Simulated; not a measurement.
A run for the program: R-RI-MP2/aug-cc-pV(Q+d)Z on PH3 (SMILES P). Files ending in .json are basis or fitting sets from the Basis Set Exchange.

Input for the program:
```yaml
crystal:
  periodic: [false, false, false]
  atoms:
    - {symbol: P, position_ang: [0.01028948, -0.00362981, 0.45703011]}
    - {symbol: H, position_ang: [0.66364868, 1.25166650, 0.51941589]}
    - {symbol: H, position_ang: [-0.11780793, 0.02384169, -0.95601945]}
    - {symbol: H, position_ang: [-1.27439810, 0.54913849, 0.68185809]}
basis:
  gaussian:
    orbitals: aug-cc-pV_Q+d_Z.json
    fitting: {mean_field: def2-universal-JKFIT, correlation: aug-cc-pVQZ-RIFIT.json}
magnetization: {spin_polarized: false}
correlation: {method: mp2, electrons: outside_noble_gas}
scf: {lower_state_search: off}
```

The head of its log:

```
Functional definition: HF
[...]
these checks for a lower state are left out or cut short: stability, starts, cluster_reference, orbital_swaps, neighbouring_geometries, increment
integrals: 0.14 GiB planned
182 factors; integrals over basis functions are off by at most 6.4e0 eV
434 factors; integrals over basis functions are off by at most 5.0e-1 eV
mean field: 0.31 GiB planned
mean field evaluation 1: about -9319.1018 eV, gradient 9.9e0 eV
mean field evaluation 2: about -9319.6437 eV, gradient 3.4e0 eV
mean field evaluation 4: about -9319.7335 eV, gradient 2.4e-1 eV
mean field -9319.73405492 eV, -342.4939093755 hartree, gradient 1.2e-6 eV, S^2 0.000000; 0 other end points of the search recorded, 0 dependent functions left out
5 core orbitals not correlated
reference -9319.73405492 eV, -342.4939093755 hartree; 4, 4 occupied and 218, 218 virtual orbitals, 434 factors
```

Q: What total energy does the run end on?

A: -342.6775 hartree.
